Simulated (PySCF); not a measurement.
Gas-phase reaction: InBr + 2 BrF ⇌ InBr3 + 2 F

Computed with PySCF and rigid-rotor harmonic-oscillator thermochemistry at 1 bar. † marks an energy on the PBE0/def2-TZVP geometry and frequencies. MP2 and CCSD(T) freeze the core. Open shells (unrestricted): F (multiplicity 2, electronic degeneracy 6); the rest are closed-shell singlets. Spin-orbit splitting is ignored; it lowers the true energy and changes the entropy of F. In: scalar-relativistic def2 core potential, no spin-orbit coupling. Br: all electrons, no relativistic terms. MP2 isn't extrapolated to the basis-set limit; its ΔH°(298 K) is -49.4 kJ in def2-SVP and 41.9 kJ in def2-TZVPP. CCSD(T) isn't extrapolated to the basis-set limit; its ΔH°(298 K) is -47.3 kJ in def2-SVP and 17.5 kJ in def2-TZVPP. The harmonic model lacks anharmonicity and excited electronic states, which grow with temperature; levels with a mode under 35 cm⁻¹ are left out. Soft modes under 120 cm⁻¹ make the harmonic entropy rough for InBr3.

ΔH° and ΔS° at 298 K: CCSD(T)/def2-TZVPP† 17 kJ, -21 J/K; M06-2X/def2-TZVP† 14 kJ, -21 J/K; MP2/def2-SVP† -49 kJ, -21 J/K; MP2/def2-TZVPP† 42 kJ, -21 J/K.

Problem. With the heat capacities included, give log10 K (1 bar) at 500, 1000, 1200, 1400, 1800 K from CCSD(T)/def2-TZVPP†, M06-2X/def2-TZVP†, MP2/def2-SVP†, MP2/def2-TZVPP†.

Solution. 
```tsv
T (K)	CCSD(T)/def2-TZVPP†	M06-2X/def2-TZVP†	MP2/def2-SVP†	MP2/def2-TZVPP†
500	-2.8	-2.4	4.2	-5.4
1000	-1.6	-1.4	1.9	-2.8
1200	-1.3	-1.1	1.6	-2.4
1400	-1.1	-1.0	1.4	-2.0
1800	-0.8	-0.7	1.1	-1.5
```
